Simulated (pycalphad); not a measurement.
## Effect of Zn content in Cu-Zn

All values are pycalphad results on the COST 507 light-alloy database (1999) (1 atm), not direct measurements. These are 1990s assessments: newer ones move some temperatures and phases. Phase fractions are per mole of atoms. Diffusion is slow at the low end, where real alloys seldom reach equilibrium.

```json
[
 {"alloy": "Cu-40.6Zn (at.%)", "liquidus (K)": "___", "first solid": "___", "solidus (K)": "___", "phases at 630 K": "___"},
 {"alloy": "Cu-60.9Zn (at.%)", "liquidus (K)": "1107", "first solid": "CUZN_GAMMA", "solidus (K)": "1099", "phases at 630 K": "CUZN_GAMMA 1.00"},
 {"alloy": "Cu-81.2Zn (at.%)", "liquidus (K)": "963", "first solid": "BCC_A2", "solidus (K)": "837", "phases at 630 K": "HCP_A3 1.00"}
]
```

**Question.** What belongs in the gaps?

**Answer.** 
- Cu-40.6Zn (at.%), liquidus (K): 1166
- Cu-40.6Zn (at.%), first solid: BCC_A2
- Cu-40.6Zn (at.%), solidus (K): 1160
- Cu-40.6Zn (at.%), phases at 630 K: FCC_A1 0.64, BCC_B2 0.36

Database names, with the compositions (at.%) that they take in these runs: CUZN_GAMMA: Zn 61 Cu 39. FCC_A1 is fcc; BCC_A2 is bcc; BCC_B2 is ordered bcc (B2); HCP_A3 is hcp. In Cu-Zn the hcp model also describes the ε phase near CuZn₄.
